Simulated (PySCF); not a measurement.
SMILES CO/C=C\O (C₃H₆O₂) (GFN2-xTB optimised geometry):

```
11

C      1.295     1.323     0.008
O      1.791     0.001     0.003
C      0.889    -1.013     0.000
C     -0.441    -1.013     0.000
O     -1.253     0.106     0.000
H      2.172     1.969     0.003
H      0.686     1.521    -0.876
H      0.698     1.519     0.901
H      1.402    -1.963    -0.004
H     -0.945    -1.969    -0.004
H     -2.172    -0.173     0.029
```

Calculation: PBE/def2-TZVP (PySCF).

Problem. What are the frontier orbital energies and the dipole moment?

Solution. HOMO-2 -7.69 eV, HOMO-1 -7.51 eV, HOMO -4.55 eV, LUMO -0.17 eV, LUMO+1 0.44 eV; dipole moment 1.95 D.

Meta-Löwdin charges at PBE/def2-TZVP: C1 -0.14, O2 -0.31, C3 0.00, C4 -0.04, O5 -0.47, H6 0.13, H7 0.12, H8 0.12, H9 0.14, H10 0.12, H11 0.35.
